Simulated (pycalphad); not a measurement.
Source of the numbers: pycalphad with the COST 507 light-alloy database (1999); pressure 1 atm. The data set is of 1999 and partly superseded. Kinetics are ignored, which matters at the lower temperatures.

Problem. How does the equilibrium phase assembly of Al-1.432Li-5.008Cu (wt.%) change on cooling from 1100 K to 400 K?

Solution. 
```
T (K)     phases above                 phases below
-----  ---------------  ---------------------------
919.3           liquid                 fcc + liquid
809.4     fcc + liquid              ALCULI_T1 + fcc
649.2  ALCULI_T1 + fcc  ALCULI_T1 + ALCULI_T2 + fcc
```
Changes were sought between steps of 25 K, so a narrower field can be missed.

Database names, with the compositions (at.%) that they take in these runs: ALCULI_T1: Al 50 Li 25 Cu 25; ALCULI_T2: Al 57 Li 32 Cu 11.
